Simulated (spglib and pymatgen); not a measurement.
**BaS₄O₁₃ in C2/c**

```cif
data_Ba4O52S16
_chemical_formula_sum 'Ba4 S16 O52'
_space_group_name_H-M_alt 'C2/c'
_space_group_IT_number 15
_space_group_name_Hall '-C 2yc'
_cell_length_a 9.28538
_cell_length_b 11.83406
_cell_length_c 9.57066
_cell_angle_alpha 90.000
_cell_angle_beta 98.137
_cell_angle_gamma 90.000
loop_
_space_group_symop_operation_xyz
  'x, y, z'
  '-x, -y, -z'
  '-x, y, -z+1/2'
  'x, -y, z+1/2'
  'x+1/2, y+1/2, z'
  '-x+1/2, -y+1/2, -z'
  '-x+1/2, y+1/2, -z+1/2'
  'x+1/2, -y+1/2, z+1/2'
loop_
_atom_site_label
_atom_site_type_symbol
_atom_site_symmetry_multiplicity
_atom_site_Wyckoff_symbol
_atom_site_fract_x
_atom_site_fract_y
_atom_site_fract_z
_atom_site_occupancy
Ba1 Ba 4 e 0.00000 0.19700 0.25000 1
S1 S 8 f 0.40370 0.17220 0.11720 1
S2 S 8 f 0.24320 0.04540 0.57650 1
O1 O 8 f 0.28510 0.22550 0.16920 1
O2 O 8 f 0.49780 0.23880 0.04620 1
O3 O 4 e 0.00000 0.60930 0.25000 1
O4 O 8 f 0.35990 0.06830 0.02860 1
O5 O 8 f 0.15670 0.39450 0.32360 1
O6 O 8 f 0.21130 0.09330 0.43890 1
O7 O 8 f 0.12890 0.01420 0.12950 1
```

Problem. Do the factor-group analysis of the Γ-point phonons.

Solution. Point group 2/m, 36 atoms in the primitive cell, 108 modes. Γ = 26Ag + 28Bg + 26Au + 28Bu. Acoustic: Au + 2Bu. IR active: 25Au + 26Bu. Raman active: 26Ag + 28Bg. Silent: none. (Labels as in phonopy's character tables, standard setting.)

Coordinates from mp-1019557 of the Materials Project (computed, not measured). By spglib and pymatgen, symprec 0.01 Å.
